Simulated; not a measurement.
# Converging the k-point mesh: ZnSiP2 (C2, 8 atoms in the cell)

```yaml
crystal:
  lattice:
    - [-2.71350, 2.71350, 5.24610]
    - [2.71350, -2.71350, 5.24610]
    - [2.71350, 2.71350, -5.24610]
  atoms:
    - { symbol: Zn, position: [0.00477, 0.00477, 0.00000] }
    - { symbol: Zn, position: [0.75000, 0.25000, 0.50000] }
    - { symbol: Si, position: [0.50000, 0.50000, 0.00000] }
    - { symbol: Si, position: [0.25000, 0.75000, 0.50000] }
    - { symbol: P, position: [0.87500, 0.85600, 0.48100] }
    - { symbol: P, position: [0.14400, 0.62500, 0.01900] }
    - { symbol: P, position: [0.37500, 0.39400, 0.51900] }
    - { symbol: P, position: [0.60600, 0.12500, 0.98100] }
```

Computed with PBE (plane waves, PAW).

Base settings: basis.ecutwfc = 420 eV; kpoints.mp_grid.grid = 5 5 5; hamiltonian.xc = pbe; hamiltonian.pseudopotentials = {kind: paw} (the program's default PAW files); scf.occupations.method = fermi_dirac; scf.occupations.width = 0.01 eV.

The second cell is the first with its lattice scaled by 0.98.

Only quantities that move along the ladder and can be compared are tabulated.

The count of work is k-points × plane waves × bands × iterations; it is no time. 

The starting cell has typed, rounded lattice constants, without a prior relaxation at this level. Its lattice was rescaled by up to half a per cent. One atom was moved a little off its site on purpose.

```tsv
kpoints.mp_grid.grid	free energy less the last step's (meV/atom)	energy of the compressed cell less the first (meV/atom)	largest difference of a force vector from the last step's (eV/Å)	count of work / last
2 2 2	38.70	22.53	0.026	0.0066
3 3 3	4.89	21.82	0.011	0.011
4 4 4	0.57	21.68	0.005	0.027
5 5 5	0.12	21.72	0.001	0.043
6 6 6	0.03	21.74	0.000	0.075
7 7 7	0.01	21.74	0.000	0.11
8 8 8	0.00	21.74	0.000	0.17
9 9 9	0.00	21.74	0.000	0.23
10 10 10	0.00	21.74	0.000	0.31
11 11 11	0.00	21.74	0.000	0.40
12 12 12	0.00	21.74	0.000	0.53
14 14 14	0.00	21.74	0.000	0.82
15 15 15	0.00	21.74	0.000	1.0
```

Coarsest kpoints.mp_grid.grid that holds the energy of the compressed cell less the first within 0.5 meV/atom of the last step, with all finer ones: 3 3 3, at 0.011 of the last step's count of work; the step before is off by 0.79 meV/atom.

Coarsest kpoints.mp_grid.grid that holds the forces within 0.01 eV/Å of the last step, with all finer ones: 4 4 4, at 0.027 of the last step's count of work; the step before is off by 0.011 eV/Å.

Coarsest kpoints.mp_grid.grid that holds the free energy within 2 meV/atom of the last step, with all finer ones: 4 4 4, at 0.027 of the last step's count of work; the step before is off by 4.9 meV/atom.

The energy difference between the two cells stays within 1 meV/atom of the last step's from 2 2 2 on, the total only from 4 4 4 on: much of the error is common to both cells and cancels.

Left out of this page: 2 runs of the series stopped by limits of time or memory.

Keys are those of the program.
